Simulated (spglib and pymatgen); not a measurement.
```cif
data_La6Sb10Zr2
_chemical_formula_sum 'La6 Zr2 Sb10'
_space_group_name_H-M_alt 'P63/mcm'
_space_group_IT_number 193
_space_group_name_Hall '-P 6c 2'
_cell_length_a 9.74294
_cell_length_b 9.74294
_cell_length_c 6.33857
_cell_angle_alpha 90.000
_cell_angle_beta 90.000
_cell_angle_gamma 120.000
loop_
_atom_site_label
_atom_site_type_symbol
_atom_site_symmetry_multiplicity
_atom_site_Wyckoff_symbol
_atom_site_fract_x
_atom_site_fract_y
_atom_site_fract_z
_atom_site_occupancy
La1 La 6 g 0.38095 0.38095 0.25000 1
Zr1 Zr 2 b 0.00000 0.00000 0.00000 1
Sb1 Sb 4 d 0.33333 0.66667 0.00000 1
Sb2 Sb 6 g 0.25773 0.25773 0.75000 1
```

Problem. Which lines does a powder of this crystal give with neutron radiation (λ = 1.5401 Å)?

Solution. Simulated powder pattern, neutron, λ = 1.5401 Å (kinematic, ideal powder, no thermal factors, coherent scattering alone; the 30 strongest lines at most, above 1 %, up to 2θ = 90°):

| 2θ (°) | d (Å) | I/Imax (%) | hkl |
|---|---|---|---|
| 23.00 | 3.863 | 9.7 | (1 1 -2 1) |
| 28.12 | 3.169 | 9.7 | (0002) |
| 31.36 | 2.849 | 68 | (2 1 -3 1) |
| 31.78 | 2.813 | 84 | (3 0 -3 0) |
| 33.70 | 2.657 | 100 | (1 1 -2 2) |
| 39.59 | 2.274 | 9.9 | (2 2 -4 1) |
| 41.07 | 2.195 | 22 | (3 1 -4 1) |
| 47.00 | 1.931 | 41 | (2 2 -4 2) |
| 49.16 | 1.851 | 16 | (3 2 -5 1) |
| 51.85 | 1.761 | 28 | (2 1 -3 3) |
| 54.30 | 1.688 | 12 | (5 0 -5 0) |
| 57.85 | 1.592 | 29 | (4 1 -5 2) |
| 58.15 | 1.585 | 18 | (0004) |
| 58.82 | 1.568 | 12 | (3 1 -4 3) |
| 59.73 | 1.546 | 22 | (4 2 -6 1) |
| 62.26 | 1.490 | 15 | (5 0 -5 2) |
| 62.99 | 1.474 | 21 | (5 1 -6 1) |
| 65.30 | 1.427 | 10 | (3 2 -5 3) |
| 65.45 | 1.424 | 14 | (4 2 -6 2) |
| 67.80 | 1.381 | 47 | (3 0 -3 4) |
| 71.29 | 1.321 | 11 | (5 2 -7 1) |
| 74.46 | 1.273 | 17 | (4 2 -6 3) |
| 76.57 | 1.243 | 17 | (5 2 -7 2) |
| 77.41 | 1.231 | 16 | (5 1 -6 3) |
| 79.41 | 1.205 | 15 | (5 3 -8 0)+(7 0 -7 0) |
| 80.47 | 1.192 | 12 | (6 1 -7 2) |
| 81.64 | 1.178 | 15 | (2 1 -3 5) |
| 83.61 | 1.155 | 13 | (5 0 -5 4) |
| 85.53 | 1.134 | 9.8 | (3 3 -6 4) |
| 86.23 | 1.127 | 20 | (5 3 -8 2)+(7 0 -7 2) |

Coordinates from mp-9435 of the Materials Project (computed, not measured). Analysis: spglib and pymatgen, 0.01 Å.
